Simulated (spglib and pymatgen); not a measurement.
Space group R-3m, hexagonal axes (No. 166); a = b = 4.2310 Å, c = 22.7112 Å, α = β = 90.00°, γ = 120.00°

```tsv
atom	site	symmetry	x	y	z
Rb	3a	-3m	0.0000	0.0000	0.0000
Eu	3b	-3m	0.0000	0.0000	0.5000
S	6c	3m	0.0000	0.0000	0.2314
```

How many optical modes are there at Γ, of which symmetry, and which show in IR and Raman spectra?

Point group -3m, 4 atoms in the primitive cell, 12 modes. Γ = A1g + Eg + 3A2u + 3Eu. Acoustic: A2u + Eu. IR active: 2A2u + 2Eu. Raman active: A1g + Eg. Silent: none. (Labels as in phonopy's character tables, standard setting.)

Structure: Materials Project mp-20584, relaxed with DFT. (spglib and pymatgen; tolerance 0.01 Å.)
